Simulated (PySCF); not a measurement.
Zr(OH)4 (H4O4Zr), SMILES [OH][Zr]([OH])([OH])[OH], multiplicity 1.

The structure is a stationary point at PBE-D3(BJ)/def2-SVP. The spin state was assumed, not searched. The isomer is the one that the SMILES or the coordinates give; other isomers of the formula were not compared. The def2 effective core potentials stand for the cores of Zr; spin–orbit coupling is left out. Other conformers were not sampled.

These are ωB97X/def2-TZVP run with PySCF values and carry that method's errors.

The molecule is in vacuum.

Computed frontier levels, gap, dipole moment and polarisability:
```
Property                                                                                                       Result
---------------------------------------------------------------------------------------------  ----------------------
highest occupied level                                                                                      -10.95 eV
lowest empty level                                                                                            1.71 eV
orbital gap                                                                                                  12.66 eV
dipole moment                                                                                                  0.00 D
quadrupole, principal values (traceless, Buckingham form, about the centre of nuclear charge)    0.00, 0.00, 0.00 D·Å
mean static polarisability                                                                       50.5 bohr³ (7.48 Å³)
polarisability, principal values                                                               50.5, 50.5, 50.5 bohr³
```
